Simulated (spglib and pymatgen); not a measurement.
```
CELL_PARAMETERS angstrom
     -2.14708     3.43411     3.61831
      2.14708    -3.43411     3.61831
      2.14708     3.43411    -3.61831
ATOMIC_POSITIONS crystal
  Y  0.04163 0.54163 0.50000
  Gd 0.45749 0.45749 0.00000
  Cu 0.63718 0.83450 0.80268
  Cu 0.03182 0.83450 0.19732
  Cu 0.86390 0.16611 0.69779
  Cu 0.46832 0.16611 0.30221
```

Q: Compute the reciprocal basis b1, b2, b3 (a_i·b_j = 2π δ_ij).

A: rows in 1/Å:
```
0.0000  0.9148  0.8682
1.4632  0.0000  0.8682
1.4632  0.9148  0.0000
```

Zone volume 2.324 Å⁻³.

Q: Reduce the Γ-centred 12×12×12 Monkhorst–Pack mesh by symmetry and time reversal: how many points are left?

A: 280 of 1728.

Q: Which high-symmetry points and path would a band plot use?

A: Several could match; the one computed here: the path of Hinuma et al. (seekpath, lattice type oI1): Γ–X, X–F_2, Σ_0–Γ, Γ–Y_0, U_0–X, Γ–R, R–W, W–S, S–Γ, Γ–T, T–W.

```
point       k1       k2       k3
-----  -------  -------  -------
Γ       0.0000   0.0000   0.0000
X       0.5000   0.5000  -0.5000
F_2     0.3380   0.6620  -0.3380
Σ_0    -0.3380   0.3380   0.3380
Y_0     0.4752  -0.4752   0.4752
U_0     0.5248   0.4752  -0.4752
R       0.0000   0.5000   0.0000
W       0.2500   0.2500   0.2500
S       0.5000   0.0000   0.0000
T       0.0000   0.0000   0.5000
```

The structure is the DFT-relaxed one (GGA, GGA+U or r2SCAN) of Materials Project entry mp-1224747. By spglib and pymatgen, symprec 0.01 Å.
